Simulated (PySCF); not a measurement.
Gas-phase reaction: 3 GeF2 + 2 H2 = 2 GeF3 + GeH4

Method: PySCF energies (xtb for GFN2) plus ideal-gas RRHO corrections (1 bar). † marks an energy on the PBE0/def2-TZVP geometry and frequencies; other levels use their own. MP2 freezes the core. 6-31G* has spherical d functions here. Open shells (unrestricted): GeF3 (multiplicity 2); the rest are closed-shell singlets. GFN2 has no spin-polarisation term. B3LYP is the form with VWN-RPA correlation. Ge: all electrons, no relativistic terms. GeF3: computed as isolated molecules; such fragments, hydroxides, amides, oligomers or adducts are transient or little studied in the gas. MP2 isn't extrapolated to the basis-set limit.

| level | ΔH°(298 K), kJ |
|---|---|
| B3LYP/6-31G* | (withheld) |
| BLYP/def2-TZVP† | 249 |
| GFN2-xTB | 495 |
| HF/6-31G* | 60 |
| MP2/def2-SVP† | 93 |
| PBE/def2-SVP | 149 |
| PBE0/def2-QZVP† | 133 |
| PBE0/def2-TZVP | 131 |
| LDA/def2-TZVP† | (withheld) |
| ωB97M-V/def2-TZVP† | (withheld) |
| ωB97X-V/def2-TZVP† | (withheld) |

Problem. Fill in the missing entries.

Solution. 
- B3LYP/6-31G*, ΔH°(298 K), kJ: 200
- LDA/def2-TZVP†, ΔH°(298 K), kJ: 122
- ωB97M-V/def2-TZVP†, ΔH°(298 K), kJ: 180
- ωB97X-V/def2-TZVP†, ΔH°(298 K), kJ: 147
